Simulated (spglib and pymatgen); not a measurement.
Space group R-3m, hexagonal axes (No. 166); a = 5.622 Å, b = 5.622 Å, c = 14.398 Å, α = 90.00°, β = 90.00°, γ = 120.00°

```
atom  site  symmetry       x       y       z
----  ----  --------  ------  ------  ------
Cs      3b       -3m  0.0000  0.0000  0.5000
P       3a       -3m  0.0000  0.0000  0.0000
F      18h        .m  0.2720  0.1360  0.0648
```

### Question
List the strongest reflections for Cu Kα1 radiation (λ = 1.54056 Å).

### Answer
Simulated powder pattern, Cu Kα1, λ = 1.54056 Å (kinematic, ideal powder, no thermal factors, no anomalous dispersion; the 30 strongest lines at most, above 1 %, up to 2θ = 90°):

```csv
2θ (°),d (Å),I/Imax (%),hkl
18.47,4.799,4.3,(0003)
19.23,4.612,7.4,(1 0 -1 1)
22.02,4.033,100,(0 1 -1 2)
30.87,2.894,42,(1 0 -1 4)
31.81,2.811,21,(1 1 -2 0)
36.21,2.479,16,(0 1 -1 5)
37.03,2.426,19,(1 1 -2 3)
37.43,2.400,25,(0 2 -2 1)
39.02,2.306,25,(2 0 -2 2)
44.91,2.017,2.8,(0 2 -2 4)
47.98,1.895,6.9,(1 0 -1 7)
49.92,1.825,7.3,(2 1 -3 1)
49.93,1.825,21,(1 1 -2 6)
51.19,1.783,6.8,(1 2 -3 2)
54.30,1.688,3.7,(0 1 -1 8)
56.08,1.639,20,(2 1 -3 4)
56.67,1.623,3.0,(3 0 -3 0)
57.57,1.600,2.6,(0009)
59.57,1.551,6.6,(1 2 -3 5)
60.13,1.537,6.5,(0 3 -3 3)+(3 0 -3 3)
64.32,1.447,5.6,(2 0 -2 8)
66.46,1.406,6.5,(2 2 -4 0)
69.91,1.344,9.0,(3 0 -3 6)+(0 3 -3 6)
70.95,1.327,7.2,(3 1 -4 2)
73.55,1.287,7.2,(1 2 -3 8)
75.07,1.264,4.3,(1 3 -4 4)
76.86,1.239,5.1,(0 2 -2 10)
85.57,1.134,2.9,(2 1 -3 10)
88.51,1.104,5.8,(2 3 -5 2)
88.54,1.103,3.3,(1 1 -2 12)
```

Structure: Materials Project mp-675011, relaxed with DFT. (spglib and pymatgen; tolerance 0.01 Å.)
